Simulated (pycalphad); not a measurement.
CALPHAD calculation (pycalphad, COST 507 light-alloy database (1999)), 1 atm. The data set is of 1999 and partly superseded.

# Al-59.2W (at.%): equilibrium cooling sequence

```
T (K)    phases above   phases below
------  -------------  -------------
1602.6     AL2W + bcc    AL7W3 + bcc
1580.0    AL7W3 + bcc  AL77W23 + bcc
1571.0  AL77W23 + bcc     AL4W + bcc
```

Changes were sought between steps of 50 K, so a narrower field can be missed. At the top of the range, 1850 K, the alloy is not yet fully liquid: it holds AL2W + bcc.

Database names, with the compositions (at.%) that they take in these runs: AL2W: Al 67 W 33; AL7W3: Al 70 W 30; AL4W: Al 80 W 20.
